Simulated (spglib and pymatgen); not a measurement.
Space group P4mm (No. 99); a = b = 4.2832 Å, c = 10.3697 Å, α = β = γ = 90.00°

| atom | site | symmetry | x | y | z |
|---|---|---|---|---|---|
| Pr | 1a | 4mm | 0.0000 | 0.0000 | 0.9968 |
| Pr | 1b | 4mm | 0.5000 | 0.5000 | 0.4818 |
| Ga | 2c | 2mm. | 0.0000 | 0.5000 | 0.2335 |
| Ga | 2c | 2mm. | 0.0000 | 0.5000 | 0.7550 |
| Ga | 1a | 4mm | 0.0000 | 0.0000 | 0.6193 |
| Ga | 1a | 4mm | 0.0000 | 0.0000 | 0.3820 |
| Ga | 1b | 4mm | 0.5000 | 0.5000 | 0.9095 |
| Ni | 1b | 4mm | 0.5000 | 0.5000 | 0.1335 |

### Question
Decompose the zone-centre vibrations into irreducible representations and say which are IR or Raman active.

### Answer
Point group 4mm, 10 atoms in the primitive cell, 30 modes. Γ = 8A1 + 2B1 + 10E. Acoustic: A1 + E. IR active: 7A1 + 9E. Raman active: 7A1 + 2B1 + 9E. Silent: none. (Labels as in phonopy's character tables, standard setting.)

Structure: Materials Project mp-1219873, relaxed with DFT. Analysis: spglib and pymatgen, 0.01 Å.
